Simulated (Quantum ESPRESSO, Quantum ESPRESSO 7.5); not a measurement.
# GaN/SiC(110) interfaces, stepped through the in-plane cubic lattice constant

Aim: how the results for GaN/SiC(110) interfaces change with the in-plane cubic lattice constant.

Program: Quantum ESPRESSO 7.5. Level of theory: plane-wave DFT, PBE, GBRV ultrasoft pseudopotentials. Results are calculated unless marked as measured.

### Step 1. The structure

The structure is orthorhombic, space group Imm2 (No. 44). Conventional cell: a = 3.069 Å, b = 3.313 Å, c = 4.340 Å, α = 90.00°, β = 90.00°, γ = 90.00°. Nearest to Ga lie 4 N at 1.88 to 1.98 Å. Nearest to N lie 4 Ga at 1.88 to 1.98 Å. Farther neighbours and most contacts between anions are not listed.

Set-up: Each bulk cell keeps the common in-plane lattice and relaxes along the normal and in its atoms; the superlattice is stacked from these relaxed cells and held, so that both halves are the crystals whose edges are computed. Edges are hung on the mean electrostatic potential over one period in the middle of each half. Fermi-Dirac smearing of 0.002 Ry; edges are taken by band count, which loses its meaning where this level closes a crystal's gap.

Members 4.411, 4.447, 4.483 and 4.519 took the same steps and show in the table alone.

### Step 2. Variable-cell relaxation, 4.34 Å

What the set-up leaves free in this member is relaxed.

Contents of m0.first.relax.in:

```
&control
  prefix = 'm0.first.relax'
  outdir = './out'
  pseudo_dir = './pseudo'
  nstep = 70
  forc_conv_thr = 0.0004
  calculation = 'vc-relax'
/
&system
  ibrav = 0
  nat = 4
  ntyp = 2
  ecutwfc = 48
  ecutrho = 240
  occupations = 'smearing'
  smearing = 'fd'
  degauss = 0.002
/
&electrons
  conv_thr = 1e-09
  mixing_beta = 0.4
  electron_maxstep = 120
/
&ions
/
&cell
  cell_dofree = 'z'
  press_conv_thr = 0.4
/
ATOMIC_SPECIES
  Ga  69.7230  ga_pbe_v1.4.uspp.F.UPF
  N   14.0070  n_pbe_v1.2.uspp.F.UPF
CELL_PARAMETERS angstrom
  4.34000000000000 0.00000000000000 0.00000000000000
  0.00000000000000 3.06884343034962 0.00000000000000
  0.00000000000000 0.00000000000000 3.31250959871938
ATOMIC_POSITIONS crystal
  Ga  0.000000000000 0.000000000000 0.000000000000
  N   0.250000000000 0.500000000000 0.000000000000
  Ga  0.500000000000 0.500000000000 0.500000000000
  N   0.750000000000 0.000000000000 0.500000000000
K_POINTS automatic
  3 4 4 0 0 0
```

Launch:

```sh
OMP_NUM_THREADS=1 mpirun -n 4 pw.x -nk 2 -in m0.first.relax.in > m0.first.relax.out
```

The program printed:

```text
Program PWSCF v.7.5 starts
[citation notice left out]

     Parallel version (MPI & OpenMP), running on       4 processor cores
     Number of MPI processes:                 4
     Threads/MPI process:                     1

     MPI processes distributed on     1 nodes
[...]
Current dimensions of program PWSCF are:
     Max number of different atomic species (ntypx) = 10
     Max number of k-points (npk) =  40000
     Max angular momentum in pseudopotentials (lmaxx) =  4
     Found identity + ( -0.5000 -0.5000 -0.5000) symmetry
     This is a supercell, fractional translations are disabled
     Message from routine setup:
     using ibrav=0 with symmetry is DISCOURAGED, use correct ibrav instead

     K-points division:     npool     =       2
     R & G space division:  proc/nbgrp/npool/nimage =       2
     Subspace diagonalization in iterative solution of the eigenvalue problem:
     a serial algorithm will be used

     Parallelization info
     --------------------
     sticks:   dense  smooth     PW     G-vecs:    dense   smooth      PW
     Min         454     364    113                 9363     6689    1156
     Max         455     365    114                 9364     6690    1157
     Sum         909     729    227                18727    13379    2313

     Using Slab Decomposition

     bravais-lattice index     =            0
     lattice parameter (alat)  =       8.2014  a.u.
     unit-cell volume          =     297.7270 (a.u.)^3
     number of atoms/cell      =            4
     number of atomic types    =            2
     number of electrons       =        48.00
     number of Kohn-Sham states=           29
     kinetic-energy cutoff     =      48.0000  Ry
     charge density cutoff     =     240.0000  Ry
     scf convergence threshold =      1.0E-09
     mixing beta               =       0.4000
     number of iterations used =            8  plain     mixing
     energy convergence thresh.=      1.0E-04
     force convergence thresh. =      4.0E-04
     press convergence thresh. =      4.0E-01
     Exchange-correlation= SLA  PW   PBE  PBE
                           (   1   4   3   4   0   0   0)
     nstep                     =           70

     celldm(1)=   8.201411  celldm(2)=   0.000000  celldm(3)=   0.000000
     celldm(4)=   0.000000  celldm(5)=   0.000000  celldm(6)=   0.000000

     crystal axes: (cart. coord. in units of alat)
               a(1) = (   1.000000   0.000000   0.000000 )
               a(2) = (   0.000000   0.707107   0.000000 )
               a(3) = (   0.000000   0.000000   0.763251 )

     reciprocal axes: (cart. coord. in units 2 pi/alat)
               b(1) = (  1.000000  0.000000  0.000000 )
               b(2) = (  0.000000  1.414214  0.000000 )
               b(3) = (  0.000000  0.000000  1.310185 )

     PseudoPot. # 1 for Ga read from file:
     ./pseudo/ga_pbe_v1.4.uspp.F.UPF
     Pseudo is Ultrasoft + core correction, Zval = 19.0
     Generated by new atomic code, or converted to UPF format
     Using radial grid of  871 points,  6 beta functions with:
                l(1) =   0
                l(2) =   0
                l(3) =   1
                l(4) =   1
                l(5) =   2
                l(6) =   2
     Q(r) pseudized with  8 coefficients,  rinner =    1.250   1.250   1.250
                                                       1.250   1.250

     PseudoPot. # 2 for N  read from file:
     ./pseudo/n_pbe_v1.2.uspp.F.UPF
     Pseudo is Ultrasoft + core correction, Zval =  5.0
     Generated by new atomic code, or converted to UPF format
     Using radial grid of  729 points,  4 beta functions with:
                l(1) =   0
                l(2) =   0
                l(3) =   1
                l(4) =   1
     Q(r) pseudized with  8 coefficients,  rinner =    0.900   0.900   0.900

     atomic species   valence    mass     pseudopotential
     Ga               19.00    69.72300     Ga( 1.00)
     N                 5.00    14.00700     N ( 1.00)

      4 Sym. Ops. (no inversion) found

   Cartesian axes

     site n.     atom                  positions (alat units)
         1        Ga     tau(   1) = (   0.0000000   0.0000000   0.0000000  )
         2        N      tau(   2) = (   0.2500000   0.3535534   0.0000000  )
         3        Ga     tau(   3) = (   0.5000000   0.3535534   0.3816255  )
         4        N      tau(   4) = (   0.7500000   0.0000000   0.3816255  )

     number of k points=    18  Fermi-Dirac smearing, width (Ry)=  0.0020
                       cart. coord. in units 2pi/alat
        k(    1) = (   0.0000000   0.0000000   0.0000000), wk =   0.0416667
        k(    2) = (   0.0000000   0.0000000   0.3275462), wk =   0.0833333
        k(    3) = (   0.0000000   0.0000000  -0.6550924), wk =   0.0416667
        k(    4) = (   0.0000000   0.3535534   0.0000000), wk =   0.0833333
        k(    5) = (   0.0000000   0.3535534   0.3275462), wk =   0.1666667
        k(    6) = (   0.0000000   0.3535534  -0.6550924), wk =   0.0833333
        k(    7) = (   0.0000000  -0.7071068   0.0000000), wk =   0.0416667
        k(    8) = (   0.0000000  -0.7071068   0.3275462), wk =   0.0833333
        k(    9) = (   0.0000000  -0.7071068  -0.6550924), wk =   0.0416667
        k(   10) = (   0.3333333   0.0000000   0.0000000), wk =   0.0833333
[...]
k(   18) = (   0.3333333  -0.7071068  -0.6550924), wk =   0.0833333

     Dense  grid:    18727 G-vectors     FFT dimensions: (  45,  30,  32)

     Smooth grid:    13379 G-vectors     FFT dimensions: (  40,  25,  27)

     Estimated max dynamical RAM per process >      29.37 MB

     Estimated total dynamical RAM >     112.92 MB

     Initial potential from superposition of free atoms

     starting charge      46.0000, renormalised to      48.0000
     Starting wfcs are   32 randomized atomic wfcs

     total cpu time spent up to now is        1.0 secs

     per-process dynamical memory:    20.6 Mb

     Self-consistent Calculation

     iteration #  1     ecut=    48.00 Ry     beta= 0.40
     Davidson diagonalization with overlap
     ethr =  1.00E-02,  avg # of iterations =  3.7

     total cpu time spent up to now is        1.5 secs

     total energy              =    -867.48783250 Ry
     estimated scf accuracy    <      10.30926337 Ry

     iteration #  2     ecut=    48.00 Ry     beta= 0.40
[...]
total energy              =    -871.00368979 Ry
     estimated scf accuracy    <       0.80585328 Ry

     iteration #  3     ecut=    48.00 Ry     beta= 0.40
[...]
Davidson diagonalization with overlap
     ethr =  1.00E-06,  avg # of iterations =  8.1

     total cpu time spent up to now is        9.5 secs

     total energy              =    -871.07854708 Ry
     estimated scf accuracy    <       0.00010888 Ry

[...]
iteration #  7     ecut=    48.00 Ry     beta= 0.40
[...]
End of self-consistent calculation

[...]
the Fermi energy is    12.7139 ev

!    total energy              =    -871.07854911 Ry
     estimated scf accuracy    <          7.3E-11 Ry
     smearing contrib. (-TS)   =      -0.00000000 Ry
     internal energy E=F+TS    =    -871.07854911 Ry

     The total energy is F=E-TS. E is the sum of the following terms:
     one-electron contribution =    -663.93854987 Ry
     hartree contribution      =     358.78770137 Ry
     xc contribution           =    -108.27461488 Ry
     ewald contribution        =    -457.65308572 Ry

     convergence has been achieved in   7 iterations

     Forces acting on atoms (cartesian axes, Ry/au):

     atom    1 type  1   force =    -0.00130545    0.00000000    0.00000000
     atom    2 type  2   force =     0.00130148    0.00000000    0.00000000
     atom    3 type  1   force =    -0.00129665    0.00000000    0.00000000
     atom    4 type  2   force =     0.00130061    0.00000000    0.00000000

     Total force =     0.002602     Total SCF correction =     0.000021

     Computing stress (Cartesian axis) and pressure

          total   stress  (Ry/bohr**3)                   (kbar)     P=      133.94
   0.00103026   0.00000000   0.00000000          151.56        0.00        0.00
   0.00000000   0.00160534   0.00000000            0.00      236.15        0.00
   0.00000000   0.00000000   0.00009587            0.00        0.00       14.10

     Energy error            =      5.9E-04 Ry
     Gradient error          =      1.3E-03 Ry/Bohr
     Cell gradient error     =      1.4E+01 kbar

     number of scf cycles    =   3
     number of bfgs steps    =   2

     enthalpy           old  =    -871.0779620403 Ry
     enthalpy           new  =    -871.0785491079 Ry

     CASE: enthalpy          _new < enthalpy          _old

     new trust radius        =       0.0092867170 bohr
     new conv_thr            =            3.3E-11 Ry

     new unit-cell volume =    297.25789 a.u.^3 (    44.04908 Ang^3 )
     density =      6.31282 g/cm^3

CELL_PARAMETERS (angstrom)
   4.340000000   0.000000000   0.000000000
   0.000000000   3.068843430   0.000000000
   0.000000000   0.000000000   3.307290426

ATOMIC_POSITIONS (crystal)
Ga              -0.0069033808        0.0000000000        0.0000000000
N                0.2569029485        0.5000000000        0.0000000000
Ga               0.4930974645        0.5000000000        0.5000000000
N                0.7569029679        0.0000000000        0.5000000000

[...]
NEW-OLD atomic charge density approx. for the potential
     New effective cutoffs (rho, wfc):  240.35   48.14

     total cpu time spent up to now is       11.9 secs

     per-process dynamical memory:    36.5 Mb

[...]
!    total energy              =    -871.07861093 Ry
[...]
Total force =     0.000288     Total SCF correction =     0.000015
[...]
number of bfgs steps    =   3
[...]
new trust radius        =       0.0042684930 bohr
[...]
!    total energy              =    -871.07861748 Ry
[...]
Total force =     0.000166     Total SCF correction =     0.000007
[...]
Self-consistent Calculation

     iteration #  1     ecut=    48.00 Ry     beta= 0.40
     Davidson diagonalization with overlap
     ethr =  1.00E-06,  avg # of iterations = 14.5

     total cpu time spent up to now is       19.5 secs

     total energy              =    -866.95037022 Ry
     estimated scf accuracy    <      11.23225806 Ry

[...]
iteration # 14     ecut=    48.00 Ry     beta= 0.40
[...]
End of self-consistent calculation

          k = 0.0000 0.0000 0.0000 (  1675 PWs)   bands (ev):

   -81.2707 -81.2692 -81.2595 -81.2583 -81.2467 -81.2461  -4.7815  -3.5466
    -2.0430  -2.0117  -1.9999  -1.9542  -1.7067  -1.6649  -1.6599  -1.6569
    -1.5675   0.1549   5.4586   7.9147   9.0247  11.1779  11.5427  11.6868
    13.3180  14.3603  18.2609  21.2610  23.8048

          k = 0.0000 0.0000 0.3277 (  1672 PWs)   bands (ev):

   -81.2706 -81.2693 -81.2594 -81.2585 -81.2468 -81.2462  -4.3729  -3.5618
    -1.9685  -1.9520  -1.9085  -1.8660  -1.7552  -1.7192  -1.6714  -1.6494
    -1.6028   0.1620   5.4631   6.8892   8.5840   9.5145  10.3668  11.4406
    15.6703  16.5825  19.1492  20.7444  22.0753

          k = 0.0000 0.0000-0.6553 (  1674 PWs)   bands (ev):

   -81.2700 -81.2700 -81.2589 -81.2589 -81.2468 -81.2468  -3.7591  -3.7590
    -1.9086  -1.9086  -1.8653  -1.8653  -1.6905  -1.6905  -1.6567  -1.6567
    -0.8633  -0.8633   5.9986   5.9987   8.1249   8.1249  10.5978  10.5978
    18.2749  18.2749  19.2987  19.2987  21.6871

          k = 0.0000 0.3536 0.0000 (  1669 PWs)   bands (ev):

   -81.2705 -81.2696 -81.2596 -81.2594 -81.2465 -81.2460  -4.3097  -3.5496
    -1.9840  -1.9347  -1.9029  -1.8093  -1.7498  -1.7194  -1.6910  -1.6447
    -1.6199   0.3806   5.7116   7.2840   8.5528   8.9775  10.6193  10.9322
    15.3008  15.5951  19.9184  20.9131  22.1670

          k = 0.0000 0.3536 0.3277 (  1651 PWs)   bands (ev):

   -81.2702 -81.2695 -81.2595 -81.2594 -81.2464 -81.2462  -4.0067  -3.5372
    -1.8737  -1.8702  -1.8564  -1.8358  -1.8265  -1.6576  -1.6427  -1.6266
    -1.5383   0.3551   5.6582   7.5213   7.8203   7.9586   9.9529  10.0352
    16.0674  17.4556  19.2493  20.1438  21.7289

          k = 0.0000 0.3536-0.6553 (  1672 PWs)   bands (ev):

   -81.2700 -81.2700 -81.2595 -81.2595 -81.2467 -81.2467  -3.6275  -3.6274
    -1.8719  -1.8719  -1.8180  -1.8180  -1.7091  -1.7091  -1.6169  -1.6169
    -0.5492  -0.5492   5.9182   5.9183   8.4373   8.4373   9.0376   9.0377
    16.6610  16.6610  19.5471  19.5471  22.4408

[...]
the Fermi energy is    12.5248 ev

!    total energy              =    -871.07861568 Ry
     estimated scf accuracy    <          3.4E-13 Ry
     smearing contrib. (-TS)   =      -0.00000000 Ry
     internal energy E=F+TS    =    -871.07861568 Ry

     The total energy is F=E-TS. E is the sum of the following terms:
     one-electron contribution =    -664.88707741 Ry
     hartree contribution      =     359.14340298 Ry
     xc contribution           =    -108.26195844 Ry
     ewald contribution        =    -457.07298281 Ry

     convergence has been achieved in  14 iterations

     Forces acting on atoms (cartesian axes, Ry/au):

     atom    1 type  1   force =     0.00008145    0.00000000    0.00000000
     atom    2 type  2   force =    -0.00008322    0.00000000    0.00000000
     atom    3 type  1   force =     0.00008575    0.00000000    0.00000000
     atom    4 type  2   force =    -0.00008398    0.00000000    0.00000000

     Total force =     0.000167     Total SCF correction =     0.000004

     Computing stress (Cartesian axis) and pressure

          total   stress  (Ry/bohr**3)                   (kbar)     P=      124.09
   0.00096945   0.00000000   0.00000000          142.61        0.00        0.00
   0.00000000   0.00155940   0.00000000            0.00      229.40        0.00
   0.00000000   0.00000000   0.00000186            0.00        0.00        0.27

[...]
=------------------------------------------------------------------------------=
   JOB DONE.
=------------------------------------------------------------------------------=
```

Run time: 26 s. Hardware: 4 MPI ranks of Intel Xeon at 2.70GHz, shared host; peak memory 0.31 GiB; 1.7 min of CPU time.

Relaxation path:

```
step  energy less that of the first step (eV)  largest force (eV/Å)  volume (Å³)
   1                                   0.0000                0.8204        44.12
   2                                  -0.0406                0.3164        43.87
   3                                  -0.0486                0.0336        43.93
   4                                  -0.0494                0.0038        44.05
   5                                  -0.0495                0.0022        44.10
   6                                  -0.0495                0.0022        44.10
```

```
     cell as run  before  after  change
           a (Å)   4.340  4.340  +0.0 %
           b (Å)   3.069  3.069  -0.0 %
           c (Å)   3.313  3.311  -0.0 %
volume (Å³/atom)   11.03  11.03  -0.0 %
```

The atoms that moved most (Å, as changes of fractional coordinates times the final cell):

```
atom      dx     dy     dz  length
 Ga3  -0.030  0.000  0.000   0.030
  N4   0.030  0.000  0.000   0.030
  N2   0.030  0.000  0.000   0.030
 Ga1  -0.030  0.000  0.000   0.030
```

Final coordinates:

```cif
data_structure
_symmetry_space_group_name_H-M 'P 1'
_symmetry_Int_Tables_number 1
_cell_length_a 4.3400
_cell_length_b 3.0688
_cell_length_c 3.3114
_cell_angle_alpha 90.000
_cell_angle_beta 90.000
_cell_angle_gamma 90.000
_cell_volume 44.10
loop_
_atom_site_label
_atom_site_type_symbol
_atom_site_fract_x
_atom_site_fract_y
_atom_site_fract_z
_atom_site_occupancy
Ga1 Ga 0.99302 0.00000 0.00000 1
N2 N 0.25698 0.50000 0.00000 1
Ga3 Ga 0.49302 0.50000 0.50000 1
N4 N 0.75698 0.00000 0.50000 1
```

 The last row is no step: it is a fresh SCF in the final cell with a new plane-wave basis, +0 meV from the row before.

Read from the output:

```
free energy  : -11851.6283 eV
Fermi energy : 12.52 eV
```

(Continued in part 2 of 10.)

[Logs are printed without paths, hosts, clocks, repeated set-up lines and the standing remarks that a program may print on its own settings, such as how far it seeks lower states.]

[Hosts, paths, dates, database ids (printed as entryN), source tags and the programs' standing remarks are cut or masked in the printed files.]

[Maps of the electrostatic potential energy from the unnamed code leave out the sawtooth potential of an applied field or a dipole correction, so their vacuum need not be flat; planar profiles and work functions include it.]
